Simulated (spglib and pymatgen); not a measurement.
# YSi3Ir structure problem

```
YSi3Ir
1.0
   -2.08792     2.08792     4.89203
    2.08792    -2.08792     4.89203
    2.08792     2.08792    -4.89203
Y Si Ir
1 3 1
Direct
  0.99834   0.99834   0.00000
  0.41432   0.41432   0.00000
  0.26467   0.76467   0.50000
  0.76467   0.26467   0.50000
  0.65201   0.65201   0.00000
```

### Question
Compute the reciprocal basis b1, b2, b3 (a_i·b_j = 2π δ_ij).

### Answer
rows in 1/Å:
```
0.0000  1.5047  0.6422
1.5047  0.0000  0.6422
1.5047  1.5047  0.0000
```

Zone volume 2.908 Å⁻³.

### Question
Reduce the Γ-centred 12×12×12 Monkhorst–Pack mesh by symmetry and time reversal: how many points are left?

### Answer
163 of 1728.

### Question
Give a standard band path and its points in this reciprocal basis.

### Answer
One answer among several that fit: the path of Hinuma et al. (seekpath, lattice type tI2): Γ–X, X–P, P–N, N–Γ, Γ–M, M–S, S_0–Γ, X–R, G–M.

| point | k1 | k2 | k3 |
|---|---|---|---|
| Γ | 0.0000 | 0.0000 | 0.0000 |
| X | 0.0000 | 0.0000 | 0.5000 |
| P | 0.2500 | 0.2500 | 0.2500 |
| N | 0.0000 | 0.5000 | 0.0000 |
| M | 0.5000 | 0.5000 | -0.5000 |
| S | 0.2955 | 0.7045 | -0.2955 |
| S_0 | -0.2955 | 0.2955 | 0.2955 |
| R | -0.0911 | 0.0911 | 0.5000 |
| G | 0.5000 | 0.5000 | -0.0911 |

Structure: Materials Project mp-1068587, relaxed with DFT. (spglib and pymatgen; tolerance 0.01 Å.)
